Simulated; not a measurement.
**Input and output of a self-consistent single point for a (111) slab of AlRu (cut from a parent of space group no. 221; 10 atoms in the cell) (unnamed code)**

Level of theory: PBE, PAW files (plane waves; the unnamed code).

Input:

Input for the unnamed code:
```yaml
# AlRu
crystal:
  lattice:
    - [4.217892, 0.000000, 0.000000]
    - [2.108946, 3.652802, 0.000000]
    - [0.000000, 0.000000, 23.748800]
  atoms:
    - { symbol: Al, position: [0.517332, 0.848962, 0.373207] }
    - { symbol: Al, position: [0.193640, 0.510157, 0.446596] }
    - { symbol: Al, position: [0.874021, 0.178133, 0.515005] }
    - { symbol: Al, position: [0.530473, 0.878831, 0.590508] }
    - { symbol: Al, position: [0.198056, 0.536473, 0.659344] }
    - { symbol: Ru, position: [0.177758, 0.531242, 0.338843] }
    - { symbol: Ru, position: [0.882886, 0.196713, 0.410112] }
    - { symbol: Ru, position: [0.536946, 0.844345, 0.485384] }
    - { symbol: Ru, position: [0.184544, 0.556931, 0.551510] }
    - { symbol: Ru, position: [0.859274, 0.190747, 0.629490] }
kpoints:
  mp_grid: { grid: [5, 5, 1] }
hamiltonian:
  xc: pbe
  pseudopotentials: { paw: { folder: ./paw }, kind: paw }
scf:
  occupations: { method: gaussian, width: 0.01 Ry }
output:
  forces: true
  eigenvalues: true
  stress: true
```

Output, abridged:

```
WARN basis.ecutwfc = 420 eV, the default
WARN dft: RAYON_NUM_THREADS=1 ignored (pool sized by the plan → 1); use --threads N
Pseudopotentials: kind: paw
Pseudopotential: Al, paw, valence charge 3
Pseudopotential: Ru, paw, valence charge 16
Crystal: 10 atoms, lattice volume = 365.901 Å³
Basis set: ecut = 420 eV, 7105 PW (Γ), exchange–correlation on 60×60×320 points (8 copies of the dense FFT grid, shifted against one another)
Bands: 58, of which v1, the nominal top of the filled ones, is band 48 counted from 1 (47 counted from 0)
Symmetry: 1 space group operations
Space group: P1 (ITA 1), of the structure as read, at distance tolerance 7.2e-5 Å
k-points: 13 of 25 (time reversal used)
Initial density: superposition of atomic densities (neutral atoms: chi_scale 0, normalization atom)
Initial wavefunctions: pseudopotential atomic-orbital guess
Eigensolver: davidson
Functional: x = pbe(κ = 0.804, μ = 0.2195149727645171), c = pbe(β = 0.06672455060314922)
SCF iter   1: F=—  HF=-32087.840474 eV  |F-HF|=—  |Δ(HF+E_count)|=         —  Δρ=6.23e-2  dr2=6.65e1  ethr=3.10e-3  ⟨swp⟩=9.5  Hψ=3829  notcnv=0
all-band conjugate gradients solve this SCF's bands
preconditioner: auto → LDOS
SCF iter   2: F=—  HF=-32087.525090 eV  |F-HF|=—  |Δ(HF+E_count)|=   3.15e-1  Δρ=5.99e-2  dr2=5.52e1  ethr=3.10e-3  ⟨swp⟩=6.6  Hψ=2410  notcnv=0  defer=38
SCF iter   3: F=—  HF=-32081.757800 eV  |F-HF|=—  |Δ(HF+E_count)|=    5.77e0  Δρ=1.62e-2  dr2=2.45e0  ethr=3.10e-3  ⟨swp⟩=4.5  Hψ=1829  notcnv=0  defer=33
SCF iter   4: F=—  HF=-32081.716433 eV  |F-HF|=—  |Δ(HF+E_count)|=   4.14e-2  Δρ=7.88e-3  dr2=4.57e-1  ethr=2.57e-3  ⟨swp⟩=2.2  Hψ=1225  notcnv=0  defer=31
SCF iter   5: F=—  HF=-32081.681294 eV  |F-HF|=—  |Δ(HF+E_count)|=   3.51e-2  Δρ=2.28e-3  dr2=6.46e-2  ethr=4.81e-4  ⟨swp⟩=2.0  Hψ=1145  notcnv=0  defer=31
SCF iter   6: F=—  HF=-32081.680841 eV  |F-HF|=—  |Δ(HF+E_count)|=   4.54e-4  Δρ=1.31e-3  dr2=1.42e-2  ethr=6.79e-5  ⟨swp⟩=2.0  Hψ=950  notcnv=0  defer=31
SCF iter   7: F=—  HF=-32081.680013 eV  |F-HF|=—  |Δ(HF+E_count)|=   8.28e-4  Δρ=5.76e-4  dr2=4.04e-3  ethr=1.49e-5  ⟨swp⟩=1.8  Hψ=909  notcnv=0  defer=31
SCF iter   8: F=—  HF=-32081.680049 eV  |F-HF|=—  |Δ(HF+E_count)|=   3.61e-5  Δρ=2.30e-4  dr2=5.98e-4  ethr=4.25e-6  ⟨swp⟩=1.5  Hψ=817  notcnv=0  defer=31
SCF iter   9: F=—  HF=-32081.680034 eV  |F-HF|=—  |Δ(HF+E_count)|=   1.44e-5  Δρ=7.58e-5  dr2=5.68e-5  ethr=6.29e-7  ⟨swp⟩=1.8  Hψ=895  notcnv=0  defer=31
SCF iter  10: F=—  HF=-32081.679411 eV  |F-HF|=—  |Δ(HF+E_count)|=   6.24e-4  Δρ=2.79e-5  dr2=4.44e-6  ethr=5.98e-8  ⟨swp⟩=2.0  Hψ=1077  notcnv=0  defer=31
SCF iter  11: F=—  HF=-32081.679412 eV  |F-HF|=—  |Δ(HF+E_count)|=   1.08e-6  Δρ=1.52e-5  dr2=1.06e-6  ethr=4.67e-9  ⟨swp⟩=2.4  Hψ=1123  notcnv=0  defer=31
SCF iter  12: F=—  HF=-32081.679412 eV  |F-HF|=—  |Δ(HF+E_count)|=   2.06e-7  Δρ=5.39e-6  dr2=2.07e-7  ethr=1.11e-9  ⟨swp⟩=2.2  Hψ=1133  notcnv=0  defer=31
SCF iter  13: F=-32081.679412 eV  HF=-32081.679412 eV  |F-HF|=3.63e-8  |Δ(HF+E_count)|=   1.41e-7  Δρ=1.81e-6  dr2=3.72e-8  ethr=1.05e-10  ⟨swp⟩=20.5  Hψ=3880  notcnv=0
SCF 1 converged in 13 iterations: F = -32081.679412 eV  dr2 = 3.72e-8
SCF converged after 13 iterations
Free energy (F): -32081.679412 eV
Harris-Foulkes:  -32081.679412 eV  (|F-HF|=3.63e-8)
Internal energy: -32081.568565 eV  (E = F + TS)
E sigma→0 (E₀):  -32081.623988 eV
Entropy (-TS):   -0.110848 eV (-11.085 meV/atom)
Fermi energy:    3.198993 eV
--- Per-component energies (eV) ---
  E_band       = -1813.518226
  E_kinetic    = 2430.744796
  E_local      = -95092.265450  (includes V_loc(G=0)·N_el)
  E_nonlocal   = 2134.747643
  E_hartree    = 45699.147842
  E_xc         = -1038.818544
  E_vxc        = -1220.646007  (∫ρ·V_xc dr)
  E_paw        = -19865.433087  (= ΣΔE_a)
  E_vpaw       = -1464.405585  (= ΣTr[D̂ρ^β])
  E_aug_tail   = 0.003370  (compensation charges beyond the density's cutoff)
  E_ewald      = 33650.304865
  E_smearing   = -0.110848  (= −TS)
  E_closure    = -0.000000  (closes the sum)
  Σ components = -32081.679412   (vs F -32081.679412, Δ=0.00e0)
--- Forces (eV/Å), atoms counted from 1 ---
  atom   1  Al     0.65943191     0.30497335     0.11415128
  atom   2  Al     0.86049725     0.33819294    -0.50114807
  atom   3  Al    -0.14920205     0.90238884     0.71624450
  atom   4  Al    -0.36382580    -0.13767625     0.45785196
  atom   5  Al    -0.15749424    -0.17474226    -0.25260017
  atom   6  Ru    -0.00062118    -0.21947436     0.53982667
  atom   7  Ru    -1.40672938    -0.50589518    -0.95171066
  atom   8  Ru     0.00910628     0.40750216    -0.86785637
  atom   9  Ru     0.08030891    -1.53639554     0.98741532
  atom  10  Ru     0.46852242     0.62111416    -0.24206156
  max |Σ_I F_I| component: 1.13e-4 eV/Å
--- Stress (GPa, compression-positive) ---
       -0.155921      -0.161017       0.014487
       -0.161017      -0.203533      -0.076099
        0.014487      -0.076099       0.571578
  P = ⅓ Tr σ = 0.0707 GPa (0.707 kbar)
  The stress holds the Pulay correction. Without it, at fixed plane waves, as pw.x and ABINIT print it: P = 0.0273 GPa
--- Band table (eV; the first three rows and the last of 13) ---
  k-point 0: bands = ["-68.7326", "-68.6452", "-68.6099", "-68.3784", "-68.3076", "-38.8425", "-38.8310", "-38.7935", "-38.7253", "-38.6921", "-38.6782", "-38.6673", "-38.6445", "-38.6258", "-38.4943", "-38.4816", "-38.4332", "-38.3369", "-38.3323", [...]
  k-point 1: bands = ["-68.7316", "-68.6453", "-68.6103", "-68.3784", "-68.3077", "-38.8470", "-38.8353", "-38.8077", "-38.7264", "-38.6957", "-38.6810", "-38.6558", "-38.6432", "-38.6242", "-38.4933", "-38.4804", "-38.4309", "-38.3360", "-38.3318", [...]
  k-point 2: bands = ["-68.7300", "-68.6456", "-68.6110", "-68.3785", "-68.3079", "-38.8543", "-38.8418", "-38.8278", "-38.7296", "-38.7015", "-38.6800", "-38.6464", "-38.6394", "-38.6217", "-38.4918", "-38.4782", "-38.4272", "-38.3346", "-38.3310", [...]
  k-point 12: bands = ["-68.7284", "-68.6457", "-68.6124", "-68.3785", "-68.3079", "-38.8677", "-38.8572", "-38.8168", "-38.7290", "-38.6988", "-38.6803", "-38.6513", "-38.6294", "-38.6151", "-38.4927", "-38.4783", "-38.4276", "-38.3345", [...]
```

The run converged in 13 iterations.

The starting cell comes from a database of computed structures (which also holds hypothetical and non-ambient phases and stackings), without a prior relaxation at this level. The slab is cut from that crystal, and its faces are unrelaxed. Its atoms were displaced at random. Spin polarisation is off. The two faces of this cut differ, and no dipole correction was used. Forces in this geometry exceed 1 eV/Å.
